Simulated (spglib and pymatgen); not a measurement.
Simulated powder pattern, Cu Kα, λ = 1.54184 Å (kinematic, ideal powder, no thermal factors, no anomalous dispersion; the 14 strongest lines at most, above 1 %, up to 2θ = 90°):

| 2θ (°) | I/Imax (%) |
|---|---|
| 26.59 | 9.0 |
| 37.96 | 47 |
| 42.65 | 84 |
| 46.95 | 100 |
| 54.77 | 1.6 |
| 61.90 | 2.3 |
| 68.58 | 2.7 |
| 71.80 | 15 |
| 74.97 | 46 |
| 81.16 | 14 |
| 87.26 | 1.5 |

### Question
Pick the candidate that matches the pattern.
(A) VGe2, P6₂22 (No. 180), a = b = 4.7742 Å, c = 6.5840 Å, α = β = 90.00°, γ = 120.00°
(B) V3Ge, Pm-3n (No. 223), a = b = c = 4.7402 Å, α = β = γ = 90.00°
(C) Ni3Ge, Pm-3m (No. 221), a = b = c = 3.5303 Å, α = β = γ = 90.00°
(D) Mg2Ge, Fm-3m (No. 225), a = b = c = 6.3686 Å, α = β = γ = 90.00°

### Answer
B, V3Ge, Pm-3n (No. 223), a = b = c = 4.7402 Å, α = β = γ = 90.00°

Other candidates: Ni3Ge, DFT-relaxed, Materials Project mp-21008; Mg2Ge, DFT-relaxed, Materials Project mp-408; VGe2, DFT-relaxed, Materials Project mp-1084800.

The structure is the DFT-relaxed one (GGA, GGA+U or r2SCAN) of Materials Project entry mp-1221. Analysis: spglib and pymatgen, 0.01 Å.
